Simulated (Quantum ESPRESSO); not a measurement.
## A self-consistent single point of CaZn3 (Fm-3m, 4 atoms in the cell) with Quantum ESPRESSO

Computed with PBEsol, PSlibrary ultrasoft (PBE) pseudopotentials (plane waves; Quantum ESPRESSO 7.5).

Input:

```fortran
&CONTROL
 calculation = 'scf'
 prefix = 'cazn3'
 outdir = './out'
 pseudo_dir = './'
 tprnfor = .true.
 tstress = .true.
/
&SYSTEM
 ibrav = 0
 nat = 4
 ntyp = 2
 ecutwfc = 50
 ecutrho = 300
 occupations = 'smearing'
 smearing = 'mp'
 degauss = 0.0073499
 input_dft = 'pbesol'
/
&ELECTRONS
 conv_thr = 1.0d-9
/
ATOMIC_SPECIES
Ca    40.0780  Ca.pbe-spn-rrkjus_psl.1.0.0.UPF
Zn    65.3800  Zn.pbe-dn-rrkjus_psl.1.0.0.UPF
ATOMIC_POSITIONS {crystal}
Ca    0.500000000    0.500000000    0.500000000
Zn    0.000000000    0.000000000    0.000000000
Zn    0.250000000    0.250000000    0.250000000
Zn    0.750000000    0.750000000    0.750000000
K_POINTS {automatic}
11 11 11  0 0 0
CELL_PARAMETERS {bohr}
   0.000000000     6.342194884     6.342194884
   6.342194884     0.000000000     6.342194884
   6.342194884     6.342194884     0.000000000
```

Log, with long lists cut:

```
     file Ca.pbe-spn-rrkjus_psl.1.0.0.UPF: wavefunction(s)  3S renormalized
     file Zn.pbe-dn-rrkjus_psl.1.0.0.UPF: wavefunction(s)  3D renormalized

     Message from routine setup:
     using ibrav=0 with symmetry is DISCOURAGED, use correct ibrav instead
     G-vector sticks info
     --------------------
     sticks:   dense  smooth     PW     G-vecs:    dense   smooth      PW
     Sum        1663    1111    313                44735    24309    3839

     bravais-lattice index     =            0
     lattice parameter (alat)  =       8.9692  a.u.
     unit-cell volume          =     510.2097 (a.u.)^3
     number of atoms/cell      =            4
     number of atomic types    =            2
     number of electrons       =        46.00
     number of Kohn-Sham states=           28
     kinetic-energy cutoff     =      50.0000  Ry
     charge density cutoff     =     300.0000  Ry
     scf convergence threshold =      1.0E-09
     mixing beta               =       0.7000
     number of iterations used =            8  plain     mixing
     Exchange-correlation= PBESOL
                           (   1   4  10   8   0   0   0)

     crystal axes: (cart. coord. in units of alat)
               a(1) = (   0.000000   0.707107   0.707107 )
               a(2) = (   0.707107   0.000000   0.707107 )
               a(3) = (   0.707107   0.707107   0.000000 )

     reciprocal axes: (cart. coord. in units 2 pi/alat)
               b(1) = ( -0.707107  0.707107  0.707107 )
               b(2) = (  0.707107 -0.707107  0.707107 )
               b(3) = (  0.707107  0.707107 -0.707107 )

     ./Ca.pbe-spn-rrkjus_psl.1.0.0.UPF
     Pseudo is Ultrasoft + core correction, Zval = 10.0
     Using radial grid of 1169 points,  6 beta functions with:
     Q(r) pseudized with 0 coefficients

     ./Zn.pbe-dn-rrkjus_psl.1.0.0.UPF
     Pseudo is Ultrasoft + core correction, Zval = 12.0
     Using radial grid of 1201 points,  6 beta functions with:
     Q(r) pseudized with 0 coefficients

     atomic species   valence    mass     pseudopotential
     Ca               10.00    40.07800     Ca( 1.00)
     Zn               12.00    65.38000     Zn( 1.00)

     48 Sym. Ops., with inversion, found

   Cartesian axes

     site n.     atom                  positions (alat units)
         1        Ca     tau(   1) = (   0.7071068   0.7071068   0.7071068  )
         2        Zn     tau(   2) = (   0.0000000   0.0000000   0.0000000  )
         3        Zn     tau(   3) = (   0.3535534   0.3535534   0.3535534  )
         4        Zn     tau(   4) = (   1.0606602   1.0606602   1.0606602  )

     number of k points=    56  Methfessel-Paxton smearing, width (Ry)=  0.0073
                       cart. coord. in units 2pi/alat
        k(    1) = (   0.0000000   0.0000000   0.0000000), wk =   0.0015026
        k(    2) = (   0.0642824   0.0642824  -0.0642824), wk =   0.0120210
        k(    3) = (   0.1285649   0.1285649  -0.1285649), wk =   0.0120210
   [... 53 lines left out ...]

     Dense  grid:    44735 G-vectors     FFT dimensions: (  50,  50,  50)

     Smooth grid:    24309 G-vectors     FFT dimensions: (  45,  45,  45)

     Initial potential from superposition of free atoms

     starting charge      45.9846, renormalised to      46.0000

     Self-consistent Calculation

     iteration #  1     ecut=    50.00 Ry     beta= 0.70
     Davidson diagonalization with overlap
     ethr =  1.00E-02,  avg # of iterations =  7.1

     Threshold (ethr) on eigenvalues was too large:
     Diagonalizing with lowered threshold

     Davidson diagonalization with overlap
     c_bands:  1 eigenvalues not converged
     c_bands:  2 eigenvalues not converged
     c_bands:  1 eigenvalues not converged
     c_bands:  2 eigenvalues not converged
     c_bands:  1 eigenvalues not converged
     c_bands:  2 eigenvalues not converged
   [... 13 lines left out ...]
     c_bands:  1 eigenvalues not converged
     c_bands:  1 eigenvalues not converged
     c_bands:  1 eigenvalues not converged
     c_bands:  1 eigenvalues not converged
     c_bands:  2 eigenvalues not converged
     ethr =  1.04E-05,  avg # of iterations = 18.0

     total energy              =    -518.54228646 Ry
     estimated scf accuracy    <       0.00859275 Ry

     iteration #  2     ecut=    50.00 Ry     beta= 0.70
     Davidson diagonalization with overlap
     ethr =  1.87E-05,  avg # of iterations =  6.0

     total energy              =    -518.54379313 Ry
     estimated scf accuracy    <       0.00725197 Ry

     iteration #  3     ecut=    50.00 Ry     beta= 0.70
     Davidson diagonalization with overlap
     ethr =  1.58E-05,  avg # of iterations =  2.0

     total energy              =    -518.54544329 Ry
     estimated scf accuracy    <       0.00031178 Ry

   [... 4 blocks of this kind left out ...]

     iteration #  8     ecut=    50.00 Ry     beta= 0.70
     Davidson diagonalization with overlap
     ethr =  1.94E-10,  avg # of iterations =  4.8

     total energy              =    -518.54561849 Ry
     estimated scf accuracy    <       0.00000001 Ry

     iteration #  9     ecut=    50.00 Ry     beta= 0.70
     Davidson diagonalization with overlap
     ethr =  2.50E-11,  avg # of iterations =  4.1

     End of self-consistent calculation

          k = 0.0000 0.0000 0.0000 (  3071 PWs)   bands (ev):

   -31.2590 -12.3815 -12.3815 -12.3815   1.0031   1.7979   1.7979   1.9897
     1.9897   1.9897   2.0746   2.0746   2.0746   2.3484   2.3484   2.4200
     2.4200   2.4200   2.4829   2.4829   9.3493   9.3493   9.3493   9.8115
    11.9669  11.9669  11.9669  12.3615

          k = 0.0643 0.0643-0.0643 (  3053 PWs)   bands (ev):

   -31.2588 -12.3841 -12.3818 -12.3818   1.0925   1.8096   1.8096   1.9692
     1.9874   1.9874   2.0748   2.0748   2.0974   2.3286   2.3286   2.4130
     2.4369   2.4369   2.4807   2.4807   8.4858   9.3434   9.3434  10.4228
    11.4399  11.5526  11.5530  12.9736

   [... 54 blocks of this kind left out ...]

     the Fermi energy is     9.1146 ev

!    total energy              =    -518.54561850 Ry
     estimated scf accuracy    <          6.6E-10 Ry
     smearing contrib. (-TS)   =      -0.00008348 Ry
     internal energy E=F+TS    =    -518.54553502 Ry

     The total energy is F=E-TS. E is the sum of the following terms:
     one-electron contribution =    -224.45066698 Ry
     hartree contribution      =     162.23892652 Ry
     xc contribution           =    -151.91473762 Ry
     ewald contribution        =    -304.41905694 Ry

     convergence has been achieved in   9 iterations

     Forces acting on atoms (cartesian axes, Ry/au):

     atom    1 type  1   force =     0.00000000    0.00000000    0.00000000
   [... zero for the other atoms too ...]

     Total force =     0.000000     Total SCF correction =     0.000000

          total   stress  (Ry/bohr**3)                   (kbar)     P=      -49.16
  -0.00033420  -0.00000000  -0.00000000          -49.16       -0.00       -0.00
  -0.00000000  -0.00033420   0.00000000           -0.00      -49.16        0.00
  -0.00000000   0.00000000  -0.00033420           -0.00        0.00      -49.16

   JOB DONE.
```

The run converged in 9 iterations.

The starting cell comes from a database of computed structures (which also holds hypothetical and non-ambient phases and stackings), without a prior relaxation at this level. With a pressure of about -5 GPa the cell is away from its equilibrium volume at this level.

Cost on one core of a shared machine: roughly 3 min.
